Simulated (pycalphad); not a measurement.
Source of the numbers: pycalphad with the COST 507 light-alloy database (1999); pressure 1 atm. The database dates from 1999; later assessments differ in places, in temperatures and in the compounds included. Kinetics are ignored, which matters at the lower temperatures.

Task: How does the equilibrium phase assembly of Al-0.27Mg-9.71Cu (at.%) change on cooling from 1100 K to 380 K?

Result: 
```csv
T (K),phases above,phases below
873.8,liquid,fcc + liquid
819.0,fcc + liquid,ALCU_THETA + fcc + liquid
815.3,ALCU_THETA + fcc + liquid,ALCU_THETA + fcc
525.4,ALCU_THETA + fcc,ALCU_THETA + fcc + SPHASE
```
Changes were sought between steps of 40 K, so a narrower field can be missed.

Database names, with the compositions (at.%) that they take in these runs: ALCU_THETA: Al 67 Cu 32; SPHASE: Al 50 Mg 25 Cu 25.
